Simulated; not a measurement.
Potential energy curve for OH, doublet.

CASSCF(7,5)/aug-cc-pVDZ.

The active space was taken from AVAS on the full valence shells. The lowest solution found at each distance is kept, so the active orbitals can change their character along the curve. Natural occupation numbers of the active orbitals:

| R / Å | occupations |
|---|---|
| 0.73 | 2.00 2.00 1.99 1.00 0.01 |
| 0.77 | 2.00 2.00 1.99 1.00 0.01 |
| 0.84 | 2.00 2.00 1.99 1.00 0.01 |
| 0.88 | 2.00 2.00 1.98 1.00 0.02 |
| 0.92 | 2.00 2.00 1.98 1.00 0.02 |
| 0.94 | 2.00 2.00 1.98 1.00 0.02 |
| 0.97 | 2.00 2.00 1.98 1.00 0.02 |
| 0.99 | 2.00 2.00 1.98 1.00 0.03 |
| 1.03 | 2.00 2.00 1.97 1.00 0.03 |
| 1.08 | 2.00 2.00 1.96 1.00 0.04 |
| 1.13 | 2.00 2.00 1.96 1.00 0.05 |
| 1.22 | 2.00 2.00 1.94 1.00 0.06 |
| 1.30 | 2.00 2.00 1.92 1.00 0.09 |
| 1.46 | 2.00 2.00 1.85 1.00 0.15 |
| 1.59 | 2.00 2.00 1.78 1.00 0.22 |
| 1.73 | 2.00 2.00 1.69 1.00 0.31 |
| 1.94 | 2.00 2.00 1.53 1.00 0.47 |
| 2.12 | 2.00 2.00 1.40 1.00 0.60 |
| 2.39 | 2.00 2.00 1.25 1.00 0.75 |
| 2.64 | 2.00 2.00 1.17 1.00 0.83 |
| 2.90 | 2.00 2.00 1.11 1.00 0.89 |
| 3.33 | 2.00 2.00 1.05 1.00 0.95 |
| 3.91 | 2.00 2.00 1.02 1.00 0.98 |
